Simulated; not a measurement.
Input file for the program: R-CCSD(T)/cc-pVDZ on C4H10O (SMILES CCCCO).

Input for the program:
```yaml
crystal:
  periodic: [false, false, false]
  atoms:
    - {symbol: C, position_ang: [2.06374069, 0.15397596, -0.44934981]}
    - {symbol: C, position_ang: [0.66956810, 0.56820539, 0.01144713]}
    - {symbol: C, position_ang: [-0.29236920, -0.61121994, 0.12929526]}
    - {symbol: C, position_ang: [-1.70394841, -0.21378031, 0.53874919]}
    - {symbol: O, position_ang: [-2.33807683, 0.65539089, -0.39723837]}
    - {symbol: H, position_ang: [2.51363402, -0.56204843, 0.24310414]}
    - {symbol: H, position_ang: [2.73239985, 1.01379272, -0.51926094]}
    - {symbol: H, position_ang: [2.02786220, -0.31919888, -1.43390999]}
    - {symbol: H, position_ang: [0.73637150, 1.06933631, 0.98272465]}
    - {symbol: H, position_ang: [0.25027386, 1.30172954, -0.68067360]}
    - {symbol: H, position_ang: [-0.33591811, -1.14887254, -0.82666698]}
    - {symbol: H, position_ang: [0.08947406, -1.33075614, 0.86251730]}
    - {symbol: H, position_ang: [-1.68092471, 0.34396316, 1.47723379]}
    - {symbol: H, position_ang: [-2.31394840, -1.11043906, 0.70350514]}
    - {symbol: H, position_ang: [-2.41813865, 0.18992133, -1.23698845]}
basis:
  gaussian:
    orbitals: cc-pVDZ
magnetization: {spin_polarized: false}
correlation: {method: ccsd_t, electrons: outside_noble_gas}
scf: {lower_state_search: off}
```

The head of its log:

```
WARN dft: RAYON_NUM_THREADS=2 ignored (pool sized by the plan → 2); use --threads N
Functional definition: HF
these checks for a lower state are left out or cut short: stability, starts, cluster_reference, orbital_swaps, neighbouring_geometries, increment
integrals: 0.20 GiB planned
1083 factors; integrals over basis functions are off by at most 1.1e-3 eV
mean field: 0.35 GiB planned
mean field evaluation 1: about -6313.9338 eV, gradient 3.7e1 eV
mean field evaluation 2: about -6314.1360 eV, gradient 3.7e1 eV
mean field evaluation 4: about -6317.5426 eV, gradient 4.2e0 eV
mean field evaluation 8: about -6317.5934 eV, gradient 1.9e-1 eV
mean field -6317.59356038 eV, -232.1672811254 hartree, gradient 1.3e-6 eV, S^2 0.000000; 0 other end points of the search recorded, 0 dependent functions left out
5 core orbitals not correlated
reference -6317.59356038 eV, -232.1672811254 hartree; 16, 16 occupied and 99, 99 virtual orbitals, 1083 factors
```

Problem. Predict the final total energy.

Solution. -233.0208 hartree (reference determinant -232.1673, T1 diagnostic 0.008).
